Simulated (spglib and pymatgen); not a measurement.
```yaml
crystal:
  lattice:
    - [8.23112, 0.00000, 0.00000]
    - [-4.11556, 7.12836, 0.00000]
    - [0.00000, 0.00000, 6.95106]
  atoms:
    - { symbol: Cs, position: [0.66667, 0.33333, 0.75000] }
    - { symbol: Cs, position: [0.33333, 0.66667, 0.25000] }
    - { symbol: V, position: [0.00000, 0.00000, 0.50000] }
    - { symbol: V, position: [0.00000, 0.00000, 0.00000] }
    - { symbol: I, position: [0.67988, 0.83994, 0.75000] }
    - { symbol: I, position: [0.32012, 0.16006, 0.25000] }
    - { symbol: I, position: [0.83994, 0.67988, 0.25000] }
    - { symbol: I, position: [0.16006, 0.32012, 0.75000] }
    - { symbol: I, position: [0.16006, 0.83994, 0.75000] }
    - { symbol: I, position: [0.83994, 0.16006, 0.25000] }
```

Give the reciprocal lattice vectors (with 2π) and the volume of the Brillouin zone.

rows in 1/Å:
```
0.7633  0.4407  0.0000
0.0000  0.8814  0.0000
0.0000  0.0000  0.9039
```

Zone volume 0.6082 Å⁻³.

Reduce the Γ-centred 6×6×7 Monkhorst–Pack mesh by symmetry and time reversal: how many points are left?

28 of 252.

Structure: Materials Project mp-22991, relaxed with DFT. Analysis: spglib and pymatgen, 0.01 Å.
